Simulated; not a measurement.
# NiS2 (Vaesite): anisotropy, cost against accuracy, part 2 of 2

Wanted: the easy axis, the anisotropy energy and the orbital moments of NiS2 (Vaesite), with the cost of each level.

PBE, PAW set soft_2.

So far. Step 4 (Collinear start 3: ferri +++-): It ends ferrimagnetic, with 0.782 μB on the largest site. Step 6 (Mesh refined): The run ends antiferromagnetic, with a net moment of 0 μB a cell.

## (7) Moments along [001], mesh 5×5×5

Level of this step: DFT on spinors with self-consistent spin-orbit coupling, moments typed along an axis; PBE, PAW default.

Spin–orbit coupling ties the moments to the lattice. One self-consistent run is made for each direction, alike in all else, and the energies are subtracted.

The input, input.yaml:

```yaml
crystal:
  lattice:
    - [5.6873, 0.0, 0.0]
    - [0.0, 5.6873, 0.0]
    - [0.0, 0.0, 5.6873]
  atoms:
    - { symbol: Ni, position: [0.0, 0.0, 0.0], spin: 0.7, spin_axis: [0.0, 0.0, 1.0] }
    - { symbol: Ni, position: [0.5, 0.0, 0.5], spin: 0.7, spin_axis: [0.0, 0.0, 1.0] }
    - { symbol: Ni, position: [0.5, 0.5, 0.0], spin: 0.7, spin_axis: [0.0, 0.0, -1.0] }
    - { symbol: Ni, position: [0.0, 0.5, 0.5], spin: 0.7, spin_axis: [0.0, 0.0, -1.0] }
    - { symbol: S, position: [0.3955, 0.3955, 0.3955] }
    - { symbol: S, position: [0.1045, 0.6045, 0.8955] }
    - { symbol: S, position: [0.8955, 0.1045, 0.6045] }
    - { symbol: S, position: [0.6045, 0.8955, 0.1045] }
    - { symbol: S, position: [0.6045, 0.6045, 0.6045] }
    - { symbol: S, position: [0.8955, 0.3955, 0.1045] }
    - { symbol: S, position: [0.1045, 0.8955, 0.3955] }
    - { symbol: S, position: [0.3955, 0.1045, 0.8955] }
kpoints:
  mp_grid: { grid: [5, 5, 5] }
hamiltonian:
  xc: pbe
scf:
  occupations: { method: fermi_dirac, width: 0.05 }
  max_iter: 120
  convergence: { dr2_threshold: 1.0e-08 }
basis:
  ecutwfc: 420.0
magnetization:
  noncollinear: true
  spin_orbit: true
output:
  hubbard: { sites: [{ species: Ni, l: d }] }
checkpoint:
  read: start
  write: ck
  compress: false
  write_wavefunctions: false
  write_every: 100000
```

Run with:

```console
> dft run input.yaml --threads 1 --pin off --max-ram 2560MiB --backend cpu --events-out ev --progress --plain --runs-dir out
```

Numbers of over 12 decimals in the logs are rounded to 6 here.

Output:

```text
Warning: checkpoint.read: spin treatment differs: saved collinear, current noncollinear; the saved charge density seeds this run and the saved magnetisation is carried along the axis that this deck's starting moments share; the saved density holds an absolute magnetisation of 3.5e0 μB; saved orbitals and DFT+U occupations are not carried; the saved PAW projector densities are carried along that axis
[...]
Crystal: 12 atoms, lattice volume = 183.958 Å³
Basis set: ecut = 420 eV, 3695 PW (Γ)
Bands: 144, of which v1, the nominal top of the filled ones, is band 120 counted from 1 (119 counted from 0)
Symmetry: 8 space group operations
[...]
k-points: 27 of 125
Projection manifold: j_resolved (fully-relativistic pseudo-atomic orbitals)
[...]
SCF iter   1: F=—  HF=-30579.642628 eV  |F-HF|=—  |Δ(HF+E_count)|=         —  Δρ=2.93e-3  dr2=3.63e-3  dr2_m=9.89e-4  ethr=1.13e-5  |M|=8.68e-17 ∫|m|=3.50e0 μB  |m|>n=0.0e0 m-floor=0.0e0 τ_xc=0.0e0 mc-row=0.0e0  β_m=0.30  ⟨swp⟩=3.4  Hψ=26022  notcnv=0
[...]
spin=Noncollinear: Kerker preconditioning applied to the charge; magnetization (m_x, m_y, m_z) channels mix plain (no charge-response kernel on spin).
SCF iter   2: F=—  HF=-30579.641861 eV  |F-HF|=—  |Δ(HF+E_count)|=   7.67e-4  Δρ=2.14e-3  dr2=1.91e-3  dr2_m=6.00e-4  ethr=3.03e-6  |M|=4.09e-17 ∫|m|=3.50e0 μB  |m|>n=0.0e0 m-floor=0.0e0 τ_xc=8.3e-4 mc-row=0.0e0  β_m=0.58  ⟨swp⟩=2.0  Hψ=4802  notcnv=0
[...]
SCF iter  24: F=-30579.643923 eV  HF=-30579.643923 eV  |F-HF|=5.29e-9  |Δ(HF+E_count)|=   8.37e-8  Δρ=3.22e-6  dr2=7.24e-9  dr2_m=7.73e-9  ethr=2.54e-12  |M|=2.22e-16 ∫|m|=3.58e0 μB  |m|>n=0.0e0 m-floor=0.0e0 τ_xc=8.6e-3 mc-row=0.0e0  ⟨swp⟩=1.9  Hψ=13492  notcnv=0
SCF 1 converged in 24 iterations: F = -30579.643923 eV  dr2 = 7.24e-9
[...]
SCF converged after 24 iterations
Magnetization: |M| = 0.0000 μB,  M = (+0.0000, +0.0000, +0.0000) μB
Absolute magnetization: 3.5805 μB (∫|m|, with the PAW one-centre terms)
  site 0: m = (+0.1335, +0.1430, +0.6816) μB, |m| = 0.7091 μB  (R = 0.99 Å)
  site 1: m = (-0.1335, -0.1430, +0.6816) μB, |m| = 0.7091 μB  (R = 0.99 Å)
  site 2: m = (+0.1335, -0.1430, -0.6816) μB, |m| = 0.7091 μB  (R = 0.99 Å)
  site 3: m = (-0.1335, +0.1430, -0.6816) μB, |m| = 0.7091 μB  (R = 0.99 Å)
  site 4: m = (-0.0042, -0.0054, -0.0242) μB, |m| = 0.0251 μB  (R = 0.85 Å)
  site 5: m = (+0.0042, +0.0054, -0.0242) μB, |m| = 0.0251 μB  (R = 0.85 Å)
  site 6: m = (-0.0042, +0.0054, +0.0242) μB, |m| = 0.0251 μB  (R = 0.85 Å)
  site 7: m = (+0.0042, -0.0054, +0.0242) μB, |m| = 0.0251 μB  (R = 0.85 Å)
  site 8: m = (-0.0042, -0.0054, -0.0242) μB, |m| = 0.0251 μB  (R = 0.85 Å)
  site 9: m = (+0.0042, +0.0054, -0.0242) μB, |m| = 0.0251 μB  (R = 0.85 Å)
  site 10: m = (-0.0042, +0.0054, +0.0242) μB, |m| = 0.0251 μB  (R = 0.85 Å)
  site 11: m = (+0.0042, -0.0054, +0.0242) μB, |m| = 0.0251 μB  (R = 0.85 Å)
Free energy (F): -30579.643923 eV
[...]
Internal energy: -30579.595213 eV  (E = F + TS)
E sigma→0 (E₀):  -30579.619568 eV
Entropy (-TS):   -0.048711 eV (-4.059 meV/atom)
Fermi energy:    10.816100 eV
[...]
--- Band table (eV; the first three rows and the last of 27) ---
  k-point 0: bands = [... 116 lower, 10.3047, 10.3047, 11.7317, 11.7317, 11.8429, 11.8429, 11.9515, 11.9515, ... 20 higher]
  k-point 1: bands = [... 116 lower, 10.3106, 10.3106, 11.3927, 11.3927, 11.6732, 11.6732, 11.7971, 11.7971, ... 20 higher]
  k-point 2: bands = [... 116 lower, 10.4899, 10.4899, 10.6554, 10.6554, 11.2078, 11.2078, 11.2688, 11.2688, ... 20 higher]
  k-point 26: bands = [... 116 lower, 9.9988, 10.0781, 10.1007, 10.2242, 10.6799, 10.7601, 10.7942, 10.8778, ... 20 higher]
--- Occupation matrices: 4 shells (Löwdin-built; ε = 2.00e-2, provisional) ---
  Ni0 d_3D: site group C3i (-3)
  Ni0 d_3D spinor Tr n = 8.7672  λ = 0.597 0.604 0.909 0.921 0.940 0.951 0.954 0.960 0.964 0.967  [2× x2-y2 0.36 (Eg 0.99) E1/2g(0.50) | 8× xy 0.23 (T2g 0.75) E1/2g(0.62)]
  Ni1 d_3D: site group C3i (-3)
[...]
Ni2 d_3D: site group C3i (-3)
[...]
Ni3 d_3D: site group C3i (-3)
[...]
Tr n, λ and their labels are of the run-group-symmetrised matrices; stabiliser: 8 of 48 elements of G0×{1,Θ} (closed), max defect 1.5e-15 at τ = 4.2e-3
```

Run time: 17 min. Hardware: 1 thread of Arm Neoverse V1, shared host; peak memory 1.6 GiB.

It ends non-coplanar compensated, with 0.709 μB on the largest site. The moments turned 16° off the typed direction. The orbital moment of Ni no. 1 has a size of 0.053 μB.

Orbital moment of the d or f shell by atom:

| atom | x (μB) | y (μB) | z (μB) | size |
| --- | --- | --- | --- | --- |
| Ni1 | 0.0117 | 0.0105 | 0.0510 | 0.0533 |
| Ni2 | -0.0117 | -0.0105 | 0.0510 | 0.0533 |
| Ni3 | 0.0117 | -0.0105 | -0.0510 | 0.0533 |
| Ni4 | -0.0117 | 0.0105 | -0.0510 | 0.0533 |

## (8) Moments along [110], mesh 5×5×5

input.yaml, the sections that differ from step 7:

```yaml
crystal:
  lattice:
    - [5.6873, 0.0, 0.0]
    - [0.0, 5.6873, 0.0]
    - [0.0, 0.0, 5.6873]
  atoms:
    - { symbol: Ni, position: [0.0, 0.0, 0.0], spin: 0.7, spin_axis: [0.707107, 0.707107, 0.0] }
    - { symbol: Ni, position: [0.5, 0.0, 0.5], spin: 0.7, spin_axis: [0.707107, 0.707107, 0.0] }
    - { symbol: Ni, position: [0.5, 0.5, 0.0], spin: 0.7, spin_axis: [-0.707107, -0.707107, 0.0] }
    - { symbol: Ni, position: [0.0, 0.5, 0.5], spin: 0.7, spin_axis: [-0.707107, -0.707107, 0.0] }
    - { symbol: S, position: [0.3955, 0.3955, 0.3955] }
    - { symbol: S, position: [0.1045, 0.6045, 0.8955] }
    - { symbol: S, position: [0.8955, 0.1045, 0.6045] }
    - { symbol: S, position: [0.6045, 0.8955, 0.1045] }
    - { symbol: S, position: [0.6045, 0.6045, 0.6045] }
    - { symbol: S, position: [0.8955, 0.3955, 0.1045] }
    - { symbol: S, position: [0.1045, 0.8955, 0.3955] }
    - { symbol: S, position: [0.3955, 0.1045, 0.8955] }
# kpoints, hamiltonian, scf, basis, magnetization, output, checkpoint: as in step 7
```

Output:

```text
Warning: checkpoint.read: spin treatment differs: saved collinear, current noncollinear; the saved charge density seeds this run and the saved magnetisation is carried along the axis that this deck's starting moments share; the saved density holds an absolute magnetisation of 3.5e0 μB; saved orbitals and DFT+U occupations are not carried; the saved PAW projector densities are carried along that axis
Engine: dft, aarch64-unknown-linux-gnu
Pseudopotentials: kind: paw_fr
[...]
SCF iter  25: F=—  HF=-30579.643342 eV  |F-HF|=—  |Δ(HF+E_count)|=   1.95e-6  Δρ=3.32e-5  dr2=1.62e-6  dr2_m=9.92e-7  ethr=8.97e-10  |M|=2.59e-2 ∫|m|=3.55e0 μB  |m|>n=0.0e0 m-floor=0.0e0 τ_xc=5.9e-3 mc-row=0.0e0  β_m=0.88  ⟨swp⟩=3.2  Hψ=14278  notcnv=0
SCF iter  26: F=—  HF=-30579.643348 eV  |F-HF|=—  |Δ(HF+E_count)|=   5.95e-6  Δρ=1.50e-4  dr2=3.76e-5  dr2_m=2.80e-6  ethr=8.97e-10  |M|=2.24e-2 ∫|m|=3.55e0 μB  |m|>n=0.0e0 m-floor=0.0e0 τ_xc=6.0e-3 mc-row=0.0e0  β_m=0.52  ⟨swp⟩=3.5  Hψ=15293  notcnv=0  recentre
```

Elapsed: 25 min, on 1 thread; peak memory 2 GiB.

The run was cut off at the time left to it in the session, and no result is taken from it.

## (9) Moments along [111], mesh 5×5×5

input.yaml, the sections that differ from step 8:

```yaml
crystal:
  lattice:
    - [5.6873, 0.0, 0.0]
    - [0.0, 5.6873, 0.0]
    - [0.0, 0.0, 5.6873]
  atoms:
    - { symbol: Ni, position: [0.0, 0.0, 0.0], spin: 0.7, spin_axis: [0.57735, 0.57735, 0.57735] }
    - { symbol: Ni, position: [0.5, 0.0, 0.5], spin: 0.7, spin_axis: [0.57735, 0.57735, 0.57735] }
    - { symbol: Ni, position: [0.5, 0.5, 0.0], spin: 0.7, spin_axis: [-0.57735, -0.57735, -0.57735] }
    - { symbol: Ni, position: [0.0, 0.5, 0.5], spin: 0.7, spin_axis: [-0.57735, -0.57735, -0.57735] }
    - { symbol: S, position: [0.3955, 0.3955, 0.3955] }
    - { symbol: S, position: [0.1045, 0.6045, 0.8955] }
    - { symbol: S, position: [0.8955, 0.1045, 0.6045] }
    - { symbol: S, position: [0.6045, 0.8955, 0.1045] }
    - { symbol: S, position: [0.6045, 0.6045, 0.6045] }
    - { symbol: S, position: [0.8955, 0.3955, 0.1045] }
    - { symbol: S, position: [0.1045, 0.8955, 0.3955] }
    - { symbol: S, position: [0.3955, 0.1045, 0.8955] }
# kpoints, hamiltonian, scf, basis, magnetization, output, checkpoint: as in step 8
```

Output:

```text
Warning: checkpoint.read: spin treatment differs: saved collinear, current noncollinear; the saved charge density seeds this run and the saved magnetisation is carried along the axis that this deck's starting moments share; the saved density holds an absolute magnetisation of 3.5e0 μB; saved orbitals and DFT+U occupations are not carried; the saved PAW projector densities are carried along that axis
Engine: dft, aarch64-unknown-linux-gnu
Pseudopotentials: kind: paw_fr
[...]
SCF iter  17: F=—  HF=-30579.643716 eV  |F-HF|=—  |Δ(HF+E_count)|=   2.41e-4  Δρ=1.77e-3  dr2=5.23e-3  dr2_m=3.54e-4  ethr=2.76e-9  |M|=1.47e-2 ∫|m|=3.58e0 μB  |m|>n=0.0e0 m-floor=0.0e0 τ_xc=6.8e-3 mc-row=0.0e0  β_m=0.41  ⟨swp⟩=3.9  Hψ=25999  notcnv=0  recentre
SCF iter  18: F=—  HF=-30579.643610 eV  |F-HF|=—  |Δ(HF+E_count)|=   1.06e-4  Δρ=3.00e-4  dr2=1.34e-4  dr2_m=2.39e-5  ethr=2.76e-9  |M|=1.94e-2 ∫|m|=3.57e0 μB  |m|>n=0.0e0 m-floor=0.0e0 τ_xc=6.7e-3 mc-row=0.0e0  β_m=0.51  ⟨swp⟩=4.2  Hψ=28157  notcnv=0
Error: SIGTERM received: cancelled by the caller after 18 completed SCF iterations
```

It took 25 min on 1 thread; peak memory 2.1 GiB.

The run was cut off at the time left to it in the session, and no result is taken from it.

## (10) Moments along [001], mesh 6×6×6

The anisotropy is a small difference of large sums over k, so the mesh is changed to 6×6×6.

input.yaml, the sections that differ from step 9:

```yaml
crystal:
  lattice:
    - [5.6873, 0.0, 0.0]
    - [0.0, 5.6873, 0.0]
    - [0.0, 0.0, 5.6873]
  atoms:
    - { symbol: Ni, position: [0.0, 0.0, 0.0], spin: 0.7, spin_axis: [0.0, 0.0, 1.0] }
    - { symbol: Ni, position: [0.5, 0.0, 0.5], spin: 0.7, spin_axis: [0.0, 0.0, 1.0] }
    - { symbol: Ni, position: [0.5, 0.5, 0.0], spin: 0.7, spin_axis: [0.0, 0.0, -1.0] }
    - { symbol: Ni, position: [0.0, 0.5, 0.5], spin: 0.7, spin_axis: [0.0, 0.0, -1.0] }
    - { symbol: S, position: [0.3955, 0.3955, 0.3955] }
    - { symbol: S, position: [0.1045, 0.6045, 0.8955] }
    - { symbol: S, position: [0.8955, 0.1045, 0.6045] }
    - { symbol: S, position: [0.6045, 0.8955, 0.1045] }
    - { symbol: S, position: [0.6045, 0.6045, 0.6045] }
    - { symbol: S, position: [0.8955, 0.3955, 0.1045] }
    - { symbol: S, position: [0.1045, 0.8955, 0.3955] }
    - { symbol: S, position: [0.3955, 0.1045, 0.8955] }
kpoints:
  mp_grid: { grid: [6, 6, 6] }
# hamiltonian, scf, basis, magnetization, output, checkpoint: as in step 9
```

Output:

```text
Warning: checkpoint.read: spin treatment differs: saved collinear, current noncollinear; the saved charge density seeds this run and the saved magnetisation is carried along the axis that this deck's starting moments share; the saved density holds an absolute magnetisation of 3.5e0 μB; saved orbitals and DFT+U occupations are not carried; the saved PAW projector densities are carried along that axis
Engine: dft, aarch64-unknown-linux-gnu
Pseudopotentials: kind: paw_fr
[...]
SCF iter  17: F=—  HF=-30579.618982 eV  |F-HF|=—  |Δ(HF+E_count)|=   1.92e-8  Δρ=1.20e-5  dr2=2.34e-8  dr2_m=1.24e-7  ethr=1.15e-9  |M|=3.58e-17 ∫|m|=3.81e0 μB  |m|>n=0.0e0 m-floor=0.0e0 τ_xc=7.2e-3 mc-row=0.0e0  β_m=0.93  ⟨swp⟩=2.0  Hψ=11112  notcnv=0
SCF iter  18: F=—  HF=-30579.618983 eV  |F-HF|=—  |Δ(HF+E_count)|=   7.24e-8  Δρ=1.20e-5  dr2=2.17e-8  dr2_m=1.07e-7  ethr=1.95e-11  |M|=2.32e-17 ∫|m|=3.81e0 μB  |m|>n=0.0e0 m-floor=0.0e0 τ_xc=7.2e-3 mc-row=0.0e0  β_m=0.96  ⟨swp⟩=2.0  Hψ=17138  notcnv=0
```

It took 25 min on 1 thread; peak memory 2.1 GiB.

The run was cut off at the time left to it in the session, and no result is taken from it.

## (11) Side runs that gave no result

| changed | outcome |
| --- | --- |
| scf.mixing.preconditioner; scf.mixing.algorithm; scf.mixing.beta; scf.mixing.ndim; scf.n_extra_bands | cut off at the time limit |
| hamiltonian.hubbard | cut off at the time limit |

[Logs and program files are shortened in this print: banners, set-up blocks, solver, clock and traceback lines can be left out without a mark of their own.]

[Logs are printed without paths, hosts, clocks, repeated set-up lines and the standing remarks that a program may print on its own settings, such as how far it seeks lower states.]

[Hosts, paths, dates, database ids (printed as entryN), source tags and the programs' standing remarks are cut or masked in the printed files.]
